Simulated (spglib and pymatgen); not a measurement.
Consider the following.

```
BaCeEuHfO6
1.0
    8.58413     0.00000     0.00000
    0.00000     8.59773     0.00000
    0.00000     0.00000     8.61308
Ba Ce Eu Hf O
4 4 4 4 24
Direct
  0.00000   0.00000   0.00000
  0.50000   0.50000   0.50000
  0.00000   0.50000   0.50000
  0.50000   0.00000   0.00000
  0.75000   0.75000   0.75000
  0.25000   0.25000   0.75000
  0.75000   0.25000   0.25000
  0.25000   0.75000   0.25000
  0.50000   0.00000   0.50000
  0.00000   0.50000   0.00000
  0.50000   0.50000   0.00000
  0.00000   0.00000   0.50000
  0.25000   0.25000   0.25000
  0.75000   0.75000   0.25000
  0.25000   0.75000   0.75000
  0.75000   0.25000   0.75000
  0.28010   0.01270   0.21340
  0.71990   0.98730   0.21340
  0.28010   0.98730   0.78660
  0.71990   0.01270   0.78660
  0.21990   0.48730   0.28660
  0.78010   0.51270   0.28660
  0.21990   0.51270   0.71340
  0.78010   0.48730   0.71340
  0.19970   0.29000   0.01350
  0.80030   0.71000   0.01350
  0.19970   0.71000   0.98650
  0.80030   0.29000   0.98650
  0.30030   0.21000   0.48650
  0.69970   0.79000   0.48650
  0.30030   0.79000   0.51350
  0.69970   0.21000   0.51350
  0.01330   0.20200   0.29320
  0.98670   0.79800   0.29320
  0.01330   0.79800   0.70680
  0.98670   0.20200   0.70680
  0.48670   0.29800   0.20680
  0.51330   0.70200   0.20680
  0.48670   0.70200   0.79320
  0.51330   0.29800   0.79320
```

Problem. What is the symmetry of this crystal? Give space group, standard cell and sites.

Solution. Orthorhombic, point group mmm, Pearson symbol oP40; the primitive cell holds 40 atoms. Sites, in one of the equivalent choices of origin:

Space group Pnnn, origin choice 1 (No. 48); a = 8.5841 Å, b = 8.5977 Å, c = 8.6131 Å, α = β = γ = 90.00°

| atom | site | symmetry | x | y | z |
|---|---|---|---|---|---|
| Ba | 2a | 222 | 0.0000 | 0.0000 | 0.0000 |
| Ba | 2b | 222 | 0.5000 | 0.0000 | 0.0000 |
| Ce | 4f | -1 | 0.7500 | 0.7500 | 0.7500 |
| Eu | 2d | 222 | 0.0000 | 0.5000 | 0.0000 |
| Eu | 2c | 222 | 0.0000 | 0.0000 | 0.5000 |
| Hf | 4e | -1 | 0.2500 | 0.2500 | 0.2500 |
| O | 8m | 1 | 0.2801 | 0.0127 | 0.2134 |
| O | 8m | 1 | 0.1997 | 0.2900 | 0.0135 |
| O | 8m | 1 | 0.0133 | 0.2020 | 0.2932 |

Structure: Materials Project mp-1516655, relaxed with DFT. (spglib and pymatgen; tolerance 0.01 Å.)
